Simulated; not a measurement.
## imidazolate, between Ir atomic chains

Where do the molecule's levels lie against the Fermi level, and what passes?

Calculated with an electronic-structure code; DFT PBE, plane waves, PAW; relaxation of a junction, electrodes held but for their tips, in the first sound run; inputs show where later runs differ.

## Step 1: Set-up

The cell holds 20 atoms: 12 Ir, 2 N, 3 C and 3 H. Its edges and angles: a = 10.470 Å, b = 7.000 Å, c = 31.591 Å, α = 90.0°, β = 90.0°, γ = 90.0°. Electrodes: Ir atomic chain; the apex atoms were set 6.291 Å apart; the free molecule is c1c[nH]cn1. Regions: lower lead, 6 atoms (6 Ir); bridge, 8 atoms (2 N, 3 C and 3 H); upper lead, 6 atoms (6 Ir). Vacuum lies along a and b. The structure is stacked along c, and the current runs across the ab planes.

## Step 2: Relaxing the junction

The bridge and the electrodes' tips relax, while 8 atoms stay at the lead's spacing, so that the ends still repeat as a lead. A lower cutoff serves here, since only the geometry is wanted.

The input, input.yaml:

```yaml
crystal:
  lattice:
    - [10.47, 0.0, 0.0]
    - [0.0, 7.0, 0.0]
    - [0.0, 0.0, 31.5909293655]
  atoms:
    - { symbol: Ir, position: [0.418585542, 0.50000008, 0.0], spin: 1.0 }
    - { symbol: Ir, position: [0.418585542, 0.50000008, 0.072805709], spin: 1.0 }
    - { symbol: Ir, position: [0.418585542, 0.50000008, 0.145611417], spin: 1.0 }
    - { symbol: Ir, position: [0.418585542, 0.50000008, 0.218417126], spin: 1.0 }
    - { symbol: Ir, position: [0.418585542, 0.50000008, 0.291222835], spin: 1.0 }
    - { symbol: Ir, position: [0.418585542, 0.50000008, 0.364028543], spin: 1.0 }
    - { symbol: "N", position: [0.486451111, 0.500000092, 0.424756108] }
    - { symbol: C, position: [0.41386794, 0.500000034, 0.460685377] }
    - { symbol: "N", position: [0.485299569, 0.500000046, 0.494849294] }
    - { symbol: C, position: [0.608793689, 0.500000035, 0.480426893] }
    - { symbol: C, position: [0.611792385, 0.500000146, 0.436922118] }
    - { symbol: H, position: [0.310563584, 0.499999993, 0.459968612] }
    - { symbol: H, position: [0.688794637, 0.499999854, 0.502127208] }
    - { symbol: H, position: [0.689436416, 0.500000121, 0.414397625] }
    - { symbol: Ir, position: [0.418585542, 0.50000008, 0.563165748], spin: 1.0 }
    - { symbol: Ir, position: [0.418585542, 0.50000008, 0.635971457], spin: 1.0 }
    - { symbol: Ir, position: [0.418585542, 0.50000008, 0.708777165], spin: 1.0 }
    - { symbol: Ir, position: [0.418585542, 0.50000008, 0.781582874], spin: 1.0 }
    - { symbol: Ir, position: [0.418585542, 0.50000008, 0.854388583], spin: 1.0 }
    - { symbol: Ir, position: [0.418585542, 0.50000008, 0.927194291], spin: 1.0 }
magnetization:
  spin_polarized: true
kpoints:
  mp_grid: { grid: [1, 1, 1] }
scf:
  occupations: { method: fermi_dirac, width: 0.1 }
hamiltonian:
  xc: pbe
relax:
  constraints: [{ sites: [0, 1, 2, 3, 16, 17, 18, 19] }]
  f_tol: 0.07
  max_steps: 30
basis:
  ecutwfc: "340 eV"
```

Command:

```bash
$ dft run input.yaml --threads 8 --pin off --max-ram 16384MiB --backend cpu --events-out ev --progress --plain --runs-dir out
```

Numbers of over 12 decimals in the logs are rounded to 6 here.

Output:

```text
Warning: the atoms were moved onto the symmetric positions of the space group found under crystal.symmetry.tolerance 1.0e-5 (fractional; no operation is sought that the atoms, as they stand in a round, miss by more than twice it, and no atom is moved by as much as it), and the run uses the moved positions. Before a round's move an operation carried an atom to 2.94e-6 Å from where it should land, the largest such dist [...]
Warning: basis.ecutwfc = 340 eV is below the records' recommended 420 eV, and the density's cutoff is lower with it unless basis.ecutrho_ratio is high enough to keep the records' density cutoff: compare with a run at a higher cutoff
Engine: dft, x86_64-unknown-linux-gnu
Pseudopotentials: kind: paw
Pseudopotential: Ir, paw, valence charge 17, recommended cutoff 420 eV (normal), Ir.paw
Pseudopotential: N, paw, valence charge 5, recommended cutoff 420 eV (normal), N.paw
Pseudopotential: C, paw, valence charge 4, recommended cutoff 420 eV (normal), C.paw
Pseudopotential: H, paw, valence charge 1, recommended cutoff 420 eV (normal), H.paw
Functional definition: PBE
  parameter kappa = 0.804
  parameter beta = 0.066725
  exchange = pbe_x(kappa = kappa, mu = beta*pi^2/3)
  correlation = pbe_c(beta = beta)
Crystal: 20 atoms, lattice volume = 2315.299 Å³
Basis set: ecut = 340 eV, 32905 PW (Γ), exchange–correlation on 128×90×384 points (8 copies of the dense FFT grid, shifted against one another)
Bands: 145, of which v1, the nominal top of the filled ones, is band 115 counted from 1 (114 counted from 0)
Symmetry: 2 space group operations
Space group: Pm (ITA 6), of the structure as read, at distance tolerance 1.3e-4 Å
Magnetic group: BNS 6.18 (UNI 25), of the structure as read, at distance tolerance 1.3e-4 Å
k-points: 1
Non-local potential: Ir, projectors of the file, l = 0: 3, l = 1: 2, l = 2: 2, l = 3: 1
Non-local potential: N, projectors of the file, l = 0: 2, l = 1: 2, l = 2: 1
Non-local potential: C, projectors of the file, l = 0: 2, l = 1: 2, l = 2: 1
Non-local potential: H, projectors of the file, l = 0: 2, l = 1: 1
PAW form: soft (Blöchl's): semilocal exchange-correlation on the pseudo side does not see the compensation charge
PAW one-centre angular grid: Ir, 590 points (default); XC on 64 Gauss nodes
PAW one-centre angular grid: N, 110 points (default); XC on 64 Gauss nodes
PAW one-centre angular grid: C, 110 points (default); XC on 64 Gauss nodes
PAW one-centre angular grid: H, 110 points (default); XC on 64 Gauss nodes
Initial density: superposition of atomic densities (neutral atoms: chi_scale 0, normalization atom)
Starting moments: Σ|m| = 12 μB on 12 of 20 sites
Initial wavefunctions: pseudopotential atomic-orbital guess
Functional: x = pbe(κ = 0.804, μ = 0.219515), c = pbe(β = 0.066725)
SCF iter   1: F=—  HF=-144744.089822 eV  |F-HF|=—  |Δ(HF+E_count)|=         —  Δρ=1.49e-2 (↑1.49e-2 ↓1.28e-2)  dr2=1.64e1  dr2_m=6.89e-1  M=11.477 μB ∫|m|=11.520 μB  β_m=0.30  ethr=3.10e-3  ⟨swp⟩=7.0  Hψ=1186  notcnv=0  defer=6
Mixer restart at iter 1: flushing history
preconditioner: auto → LDOS  [metal: Δε(μ)=0.029 eV  Ē_g=5.336 eV  σ=0.100 eV  W_gap=0.07  n_scr=240 (ndim 8)  ℏωp=8.7 eV  f_vac=0.718  D(μ)=28.84/eV (n_scr^D=132)]
spin=Collinear: LDOS preconditioning applied to the charge; magnetization (m = ρ↑ − ρ↓) channel mixes plain (no charge-response kernel on spin).
SCF iter   2: F=—  HF=-144743.693186 eV  |F-HF|=—  |Δ(HF+E_count)|=   3.97e-1  Δρ=9.58e-3 (↑9.58e-3 ↓7.82e-3)  dr2=5.39e0  dr2_m=3.40e-1  M=11.192 μB ∫|m|=11.257 μB  β_m=0.49  ethr=3.10e-3  ⟨swp⟩=3.0  Hψ=520  notcnv=0  defer=14
SCF iter   3: F=—  HF=-144745.274827 eV  |F-HF|=—  |Δ(HF+E_count)|=    1.58e0  Δρ=2.46e-3 (↑2.46e-3 ↓1.91e-3)  dr2=2.23e-1  dr2_m=3.36e-2  M=10.639 μB ∫|m|=10.733 μB  β_m=0.55  ethr=2.36e-3  ⟨swp⟩=3.0  Hψ=498  notcnv=0  defer=15
SCF iter   4: F=—  HF=-144745.608851 eV  |F-HF|=—  |Δ(HF+E_count)|=         —  Δρ=2.31e-3 (↑2.11e-3 ↓2.31e-3)  dr2=6.15e-2  dr2_m=8.82e-2  M=9.564 μB ∫|m|=9.687 μB  β_m=0.55  ethr=9.76e-5  ⟨swp⟩=2.0  Hψ=460  notcnv=0  defer=15
SCF iter   5: F=—  HF=-144745.666230 eV  |F-HF|=—  |Δ(HF+E_count)|=   5.74e-2  Δρ=1.46e-3 (↑1.32e-3 ↓1.46e-3)  dr2=1.80e-2  dr2_m=3.72e-2  M=9.272 μB ∫|m|=9.421 μB  β_m=0.78  ethr=2.68e-5  ⟨swp⟩=2.0  Hψ=386  notcnv=0  defer=16
SCF iter   6: F=—  HF=-144745.702149 eV  |F-HF|=—  |Δ(HF+E_count)|=   3.59e-2  Δρ=5.14e-4 (↑4.69e-4 ↓5.14e-4)  dr2=1.43e-2  dr2_m=2.56e-3  M=8.769 μB ∫|m|=8.988 μB  β_m=0.66  ethr=7.88e-6  ⟨swp⟩=2.0  Hψ=522  notcnv=0  defer=16
SCF iter   7: F=—  HF=-144745.700154 eV  |F-HF|=—  |Δ(HF+E_count)|=   2.00e-3  Δρ=2.36e-4 (↑2.19e-4 ↓2.36e-4)  dr2=9.61e-4  dr2_m=9.26e-4  M=8.692 μB ∫|m|=8.927 μB  β_m=0.78  ethr=6.26e-6  ⟨swp⟩=2.0  Hψ=386  notcnv=0  defer=16
SCF iter   8: F=—  HF=-144746.070759 eV  |F-HF|=—  |Δ(HF+E_count)|=         —  Δρ=3.95e-3 (↑3.70e-3 ↓3.95e-3)  dr2=5.73e-2  dr2_m=2.91e-1  M=9.540 μB ∫|m|=9.681 μB  β_m=1.00  ethr=4.19e-7  ⟨swp⟩=2.0  Hψ=475  notcnv=0  defer=16  κ⁻¹=4.3e-5(r=5)
SCF iter   9: F=—  HF=-144745.681728 eV  |F-HF|=—  |Δ(HF+E_count)|=   3.89e-1  Δρ=3.29e-3 (↑3.29e-3 ↓3.03e-3)  dr2=1.82e-1  dr2_m=1.88e-1  M=9.299 μB ∫|m|=9.405 μB  β_m=0.78  ethr=2.18e-5  ⟨swp⟩=2.0  Hψ=560  notcnv=0  defer=16
SCF iter  10: F=—  HF=-144745.696396 eV  |F-HF|=—  |Δ(HF+E_count)|=   1.47e-2  Δρ=1.09e-3 (↑7.85e-4 ↓1.09e-3)  dr2=1.95e-2  dr2_m=1.68e-2  M=8.607 μB ∫|m|=8.787 μB  β_m=0.89  ethr=2.18e-5  ⟨swp⟩=2.0  Hψ=558  notcnv=0  defer=16
SCF iter  11: F=—  HF=-144745.699730 eV  |F-HF|=—  |Δ(HF+E_count)|=   3.33e-3  Δρ=3.53e-4 (↑3.51e-4 ↓3.53e-4)  dr2=4.84e-3  dr2_m=1.74e-3  M=8.529 μB ∫|m|=8.760 μB  β_m=0.92  ethr=8.53e-6  ⟨swp⟩=2.0  Hψ=432  notcnv=0  defer=16
SCF iter  12: F=—  HF=-144745.701602 eV  |F-HF|=—  |Δ(HF+E_count)|=   1.87e-3  Δρ=1.72e-4 (↑1.53e-4 ↓1.72e-4)  dr2=1.91e-3  dr2_m=3.67e-4  M=8.563 μB ∫|m|=8.810 μB  β_m=0.86  ethr=2.11e-6  ⟨swp⟩=2.0  Hψ=500  notcnv=0  defer=16
SCF iter  13: F=—  HF=-144745.701524 eV  |F-HF|=—  |Δ(HF+E_count)|=   7.85e-5  Δρ=9.81e-5 (↑6.81e-5 ↓9.81e-5)  dr2=2.94e-4  dr2_m=1.12e-4  M=8.574 μB ∫|m|=8.831 μB  β_m=0.82  ethr=8.35e-7  ⟨swp⟩=2.0  Hψ=485  notcnv=0  defer=16
SCF iter  14: F=—  HF=-144745.701578 eV  |F-HF|=—  |Δ(HF+E_count)|=         —  Δρ=2.88e-5 (↑2.62e-5 ↓2.88e-5)  dr2=3.43e-5  dr2_m=1.16e-5  M=8.581 μB ∫|m|=8.846 μB  ethr=1.28e-7  ⟨swp⟩=2.0  Hψ=467  notcnv=0  defer=16
Mixer restart at iter 14: flushing history
[...]
relax step   9: F+E_penalty+E_count = -144746.37342534 eV  Δ(F+E_penalty+E_count) = +3.182e-3 eV  max|allowed force component| = 6.138e-1 eV/Å  Δτ_max = 0.1449 Å  (8 SCF iters, dr2 threshold 4.56e-5 eV, rejected (line search))
relax step  10: F+E_penalty+E_count = -144746.39226405 eV  Δ(F+E_penalty+E_count) = -1.566e-2 eV  max|allowed force component| = 9.891e-2 eV/Å  Δτ_max = 0.0724 Å  (16 SCF iters, accepted)
relax step  11: F+E_penalty+E_count = -144746.39403181 eV  Δ(F+E_penalty+E_count) = -1.768e-3 eV  max|allowed force component| = 3.008e-1 eV/Å  Δτ_max = 0.0530 Å  (16 SCF iters, accepted)
relax step  12: F+E_penalty+E_count = -144746.39658714 eV  Δ(F+E_penalty+E_count) = -2.555e-3 eV  max|allowed force component| = 4.570e-2 eV/Å  Δτ_max = 0.0243 Å  (6 SCF iters, dr2 threshold 6.68e-6 eV, accepted)
iter 1 solved again at ethr=6.03e-10 eV; its pass at ethr=3.10e-3 eV (dr2=1.38e-6 eV) is discarded
SCF iter   1: F=—  HF=-144746.396589 eV  |F-HF|=—  |Δ(HF+E_count)|=         —  Δρ=1.08e-5 (↑1.06e-5 ↓1.08e-5)  dr2=1.38e-6  dr2_m=2.20e-6  M=8.022 μB ∫|m|=8.287 μB  β_m=0.65  ethr=6.03e-10  ⟨swp⟩=1.0  Hψ=684  notcnv=0  defer=14
preconditioner: auto → LDOS  [metal: Δε(μ)=0.057 eV  Ē_g=5.425 eV  σ=0.100 eV  W_gap=0.14  n_scr=116 (ndim 8)  ℏωp=8.8 eV  f_vac=0.736  D(μ)=30.98/eV (n_scr^D=152)]
spin=Collinear: LDOS preconditioning applied to the charge; magnetization (m = ρ↑ − ρ↓) channel mixes plain (no charge-response kernel on spin).
SCF iter   2: F=—  HF=-144746.396590 eV  |F-HF|=—  |Δ(HF+E_count)|=   6.91e-7  Δρ=9.49e-6 (↑9.32e-6 ↓9.49e-6)  dr2=7.54e-7  dr2_m=1.74e-6  M=8.024 μB ∫|m|=8.289 μB  β_m=0.65  ethr=6.02e-10  ⟨swp⟩=3.0  Hψ=445  notcnv=0  defer=14
SCF iter   3: F=—  HF=-144746.396590 eV  |F-HF|=—  |Δ(HF+E_count)|=   4.43e-7  Δρ=8.38e-6 (↑8.28e-6 ↓8.38e-6)  dr2=2.41e-7  dr2_m=1.42e-6  M=8.026 μB ∫|m|=8.291 μB  β_m=0.74  ethr=3.29e-10  ⟨swp⟩=3.0  Hψ=427  notcnv=0  defer=14
SCF iter   4: F=—  HF=-144746.396593 eV  |F-HF|=—  |Δ(HF+E_count)|=   2.33e-6  Δρ=3.47e-6 (↑3.35e-6 ↓3.47e-6)  dr2=6.03e-7  dr2_m=1.62e-7  M=8.040 μB ∫|m|=8.302 μB  β_m=0.71  ethr=1.05e-10  ⟨swp⟩=3.0  Hψ=677  notcnv=0  defer=14
SCF iter   5: F=—  HF=-144746.396593 eV  |F-HF|=—  |Δ(HF+E_count)|=   3.96e-8  Δρ=2.28e-6 (↑2.01e-6 ↓2.28e-6)  dr2=6.57e-8  dr2_m=8.46e-8  M=8.043 μB ∫|m|=8.305 μB  β_m=0.86  ethr=1.05e-10  ⟨swp⟩=3.0  Hψ=556  notcnv=0  defer=14
SCF iter   6: F=—  HF=-144746.396593 eV  |F-HF|=—  |Δ(HF+E_count)|=   9.23e-8  Δρ=1.77e-6 (↑8.49e-7 ↓1.77e-6)  dr2=1.46e-7  dr2_m=2.62e-8  M=8.044 μB ∫|m|=8.305 μB  β_m=0.91  ethr=2.87e-11  ⟨swp⟩=2.5  Hψ=513  notcnv=0  defer=14
SCF iter   7: F=—  HF=-144746.396593 eV  |F-HF|=—  |Δ(HF+E_count)|=   3.69e-8  Δρ=1.17e-6 (↑5.09e-7 ↓1.17e-6)  dr2=1.54e-7  dr2_m=8.48e-9  M=8.044 μB ∫|m|=8.305 μB  β_m=0.93  ethr=2.87e-11  ⟨swp⟩=3.0  Hψ=497  notcnv=0  defer=14
SCF iter   8: F=-144746.396593 eV  HF=-144746.396593 eV  |F-HF|=2.16e-8  |Δ(HF+E_count)|=   8.15e-9  Δρ=5.70e-7 (↑3.43e-7 ↓5.70e-7)  dr2=2.64e-8  dr2_m=2.79e-9  M=8.044 μB ∫|m|=8.305 μB  ethr=2.87e-11  ⟨swp⟩=2.0  Hψ=845  notcnv=0
SCF 13 converged in 8 iterations: F = -144746.396593 eV  dr2 = 2.64e-8
relax step  13: F+E_penalty+E_count = -144746.39659278 eV  Δ(F+E_penalty+E_count) = -5.640e-6 eV  max|allowed force component| = 4.475e-2 eV/Å  Δτ_max = 0.0000 Å  (8 SCF iters, accepted)
an SCF from ferrimagnetic starting moments (1.00, 1.00, 1.00, 1.00, -1.00, -1.00, 0.00, 0.00, 0.00, 0.00, 0.00, 0.00, 0.00, 0.00, -1.10, -1.00, 1.00, 1.00, 1.00, 1.00 Bohr magnetons, atom by atom) was not made, so that it is not known whether that order lies lower: the deck asks for what bars it, or types moments that do (magnetization.spin_polarized, in the input reference, names some of the keys), or the run goes b [...]
SCF converged after 8 iterations
Magnetization: 8.0439 μB (118.5220 up, 110.4780 down)
Absolute magnetization: 8.3065 μB (∫|ρ↑−ρ↓|, with the PAW one-centre terms)
Spin contamination: 0.2065 ħ² per cell (⟨S²⟩ above its minimum at these occupations)
Per-site moments (μB) at R_I (Å): [(0.479198, 0.948750), (0.437240, 0.948750), (0.318011, 0.948750), (0.191604, 0.948750), (0.552094, 0.947267), (0.750518, 0.906833), (-0.00327824, 0.566189), (0.00529876, 0.447852), (-0.00271444, 0.562341), (0.000999564, 0.448029), (0.00186279, 0.447531), (-0.000189663, 0.447852), (0.000170025, 0.448029), (1.8020750030088108e-6, 0.447531), (0.893668, 0.941101), (0.606512, 0.947089), (0.127962, 0.948750), (0.283620, 0.948750), (0.445332, 0.948750), (0.489158, 0.948750)]
Free energy (F): -144746.396593 eV
Harris-Foulkes:  -144746.396593 eV  (|F-HF|=2.16e-8)
Internal energy: -144745.379500 eV  (E = F + TS)
E sigma→0 (E₀):  -144745.888046 eV
Entropy (-TS):   -1.017093 eV (-50.855 meV/atom)
Fermi energy:    -3.016835 eV
--- Per-component energies (eV) ---
  E_band       = -6794.299416
  E_kinetic    = 7996.364758
  E_local      = -67529.986388  (includes V_loc(G=0)·N_el)
  E_nonlocal   = 1091.306511
  E_hartree    = 29195.175423
  E_xc         = -3447.004452
  E_vxc        = -3882.902564  (∫ρ·V_xc dr)
  E_paw        = -111244.983468  (= ΣΔE_a)
  E_vpaw       = -2859.435960  (= ΣTr[D̂ρ^β])
  E_aug_tail   = 0.000398  (compensation charges beyond the density's cutoff)
  E_ewald      = -806.252281
  E_smearing   = -1.017093  (= −TS)
  E_closure    = 0.000000  (closes the sum)
  Σ components = -144746.396593   (vs F -144746.396593, Δ=0.00e0)
--- Forces (eV/Å), atoms counted from 1 ---
  atom   1  Ir    -0.01972644     0.00000000     0.07702824
  atom   2  Ir     0.07877007     0.00000000     0.18649444
  atom   3  Ir     0.23705930     0.00000000     0.06935342
  atom   4  Ir    -0.37886757     0.00000000     0.98449932
  atom   5  Ir    -0.00343602     0.00000000     0.00438170
  atom   6  Ir     0.01307577     0.00000000     0.00371679
  atom   7  N      0.01524264     0.00000000     0.00339898
  atom   8  C     -0.04339824     0.00000000     0.00501155
  atom   9  N      0.02061046     0.00000000     0.00269345
  atom  10  C      0.01067174     0.00000000    -0.04474796
  atom  11  C      0.02306127     0.00000000     0.01817809
  atom  12  H      0.00216104     0.00000000    -0.00044348
  atom  13  H     -0.01382368     0.00000000     0.01221715
  atom  14  H     -0.00687893     0.00000000    -0.00336028
  atom  15  Ir     0.00416750     0.00000000    -0.01550894
  atom  16  Ir    -0.00192140     0.00000000     0.00086752
  atom  17  Ir     0.34427741     0.00000000    -0.92160523
  atom  18  Ir    -0.22700924     0.00000000    -0.08289517
  atom  19  Ir    -0.08223315     0.00000000    -0.26809702
  atom  20  Ir     0.02813391     0.00000000    -0.03115224
  max |Σ_I F_I| component: 6.35e-5 eV/Å
--- Relaxed structure (13 steps of the walk, 12 accepted, 0 SCFs on fresh bases) ---
  F+E_penalty+E_count = -144746.39659278 eV   max|allowed force component| = 4.475e-2 eV/Å
  atoms:
    - { symbol: Ir, position: [0.418585542, 0.5, 0.0] }
    - { symbol: Ir, position: [0.418585542, 0.5, 0.072805709] }
    - { symbol: Ir, position: [0.418585542, 0.5, 0.145611] }
    - { symbol: Ir, position: [0.418585542, 0.5, 0.218417] }
    - { symbol: Ir, position: [0.494871, 0.5, 0.289395] }
    - { symbol: Ir, position: [0.416799, 0.5, 0.357326] }
    - { symbol: N, position: [0.450246, 0.5, 0.426026] }
    - { symbol: C, position: [0.374335, 0.5, 0.461450] }
    - { symbol: N, position: [0.442233, 0.5, 0.498271] }
    - { symbol: C, position: [0.569481, 0.5, 0.485226] }
    - { symbol: C, position: [0.574215, 0.5, 0.441821] }
    - { symbol: H, position: [0.270703, 0.5, 0.460240] }
    - { symbol: H, position: [0.647713, 0.5, 0.507805] }
    - { symbol: H, position: [0.656380, 0.5, 0.420896] }
    - { symbol: Ir, position: [0.418953, 0.5, 0.570077] }
    - { symbol: Ir, position: [0.340080, 0.5, 0.637891] }
    - { symbol: Ir, position: [0.418585542, 0.5, 0.708777] }
    - { symbol: Ir, position: [0.418585542, 0.5, 0.781583] }
    - { symbol: Ir, position: [0.418585542, 0.5, 0.854389] }
    - { symbol: Ir, position: [0.418585542, 0.5, 0.927194] }
```

It took 42 s on 8 threads of AMD EPYC 9R45, shared host; peak memory 2 GiB; 4.8 min of CPU time.

Relaxation path:

```csv
step,energy less that of the first step (eV),largest force component (eV/Å)
1,0.0000,1.7816
2,-0.1796,0.8985
3,-0.2531,0.2607
4,-0.3321,0.3404
5,-0.4283,0.4905
6,-0.5518,0.4328
7,-0.6460,0.6206
8,-0.6750,0.3639
9,-0.6718,0.6138
10,-0.6907,0.0989
11,-0.6924,0.3008
12,-0.6950,0.0457
13,-0.6950,0.0447
```

Relaxation step 9 was tried and not accepted.

Forces are held to the 2 operations that the run works with; a distortion that breaks them can't arise in this run.

The atoms that moved most (Å):

```
atom      dx     dy      dz  length
Ir16  -0.822  0.000   0.061   0.824
 Ir5   0.799  0.000  -0.058   0.801
 H13  -0.430  0.000   0.179   0.466
  N9  -0.451  0.000   0.108   0.464
 C10  -0.412  0.000   0.152   0.439
 C11  -0.393  0.000   0.155   0.423
 H12  -0.417  0.000   0.009   0.417
  C8  -0.414  0.000   0.024   0.415
```

The relaxed structure:

```cif
data_structure
_symmetry_space_group_name_H-M 'P 1'
_symmetry_Int_Tables_number 1
_cell_length_a 10.4700
_cell_length_b 7.0000
_cell_length_c 31.5909
_cell_angle_alpha 90.000
_cell_angle_beta 90.000
_cell_angle_gamma 90.000
_cell_volume 2315.30
loop_
_atom_site_label
_atom_site_type_symbol
_atom_site_fract_x
_atom_site_fract_y
_atom_site_fract_z
_atom_site_occupancy
Ir1 Ir 0.41859 0.50000 0.00000 1
Ir2 Ir 0.41859 0.50000 0.07281 1
Ir3 Ir 0.41859 0.50000 0.14561 1
Ir4 Ir 0.41859 0.50000 0.21842 1
Ir5 Ir 0.49487 0.50000 0.28939 1
Ir6 Ir 0.41680 0.50000 0.35733 1
N7 N 0.45025 0.50000 0.42603 1
C8 C 0.37434 0.50000 0.46145 1
N9 N 0.44223 0.50000 0.49827 1
C10 C 0.56948 0.50000 0.48523 1
C11 C 0.57421 0.50000 0.44182 1
H12 H 0.27070 0.50000 0.46024 1
H13 H 0.64771 0.50000 0.50781 1
H14 H 0.65638 0.50000 0.42090 1
Ir15 Ir 0.41895 0.50000 0.57008 1
Ir16 Ir 0.34008 0.50000 0.63789 1
Ir17 Ir 0.41859 0.50000 0.70878 1
Ir18 Ir 0.41859 0.50000 0.78158 1
Ir19 Ir 0.41859 0.50000 0.85439 1
Ir20 Ir 0.41859 0.50000 0.92719 1
```

This step gave:

```
energy at zero smearing : -144745.8880 eV
total moment            : 8.044 μB
absolute moment         : 8.307 μB
```

Site moment by atom:

| atom | site moment (μB) |
| --- | --- |
| Ir1 | 0.479 |
| Ir2 | 0.437 |
| Ir3 | 0.318 |
| Ir4 | 0.192 |
| Ir5 | 0.552 |
| Ir6 | 0.751 |
| N7 | -0.003 |
| C8 | 0.005 |
| N9 | -0.003 |
| C10 | 0.001 |
| C11 | 0.002 |
| H12 | 0.000 |
| H13 | 0.000 |
| H14 | 0.000 |
| Ir15 | 0.894 |
| Ir16 | 0.607 |
| Ir17 | 0.128 |
| Ir18 | 0.284 |
| Ir19 | 0.445 |
| Ir20 | 0.489 |

The largest force component on a free atom ends at 0.045 eV/Å, under the limit of 0.07. The apex atoms end 6.72 Å apart, and their nearest bridge atoms lie at 2.20 Å (Ir–N) and 2.28 Å (Ir–N).

(Continued in part 2 of 3.)

[Logs are printed without paths, hosts, clocks, repeated set-up lines and the standing remarks that a program may print on its own settings, such as how far it seeks lower states.]

[Hosts, paths, dates, database ids (printed as entryN), source tags and the programs' standing remarks are cut or masked in the printed files.]
